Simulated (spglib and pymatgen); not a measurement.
**Na3ScBr6 structure problem**

Na3ScBr6: trigonal, a = 7.2385 Å, b = 7.2385 Å, c = 13.1410 Å, α = 90.00°, β = 90.00°, γ = 120.00°.

Q: Give the spacings of the planes (102) and (2 2 -1) and the angle between them.

A: d(102) = 4.536 Å, d(2 2 -1) = 1.793 Å, angle between normals 58.2°; both lie in the zone [-4 5 2].

Q: Give the spacings of the planes (122) and (-1 3 -2) and the angle between them.

A: d(122) = 2.229 Å, d(-1 3 -2) = 2.229 Å, angle between normals 54.5°; both lie in the zone [-2 0 1].

Q: Give the spacings of the planes (3 -2 0) and (1 -1 1) and the angle between them.

A: d(3 -2 0) = 2.369 Å, d(1 -1 1) = 5.658 Å, angle between normals 31.5°; both lie in the zone [-2 -3 -1].

Coordinates from mp-29417 of the Materials Project (computed, not measured). By spglib and pymatgen, symprec 0.01 Å.
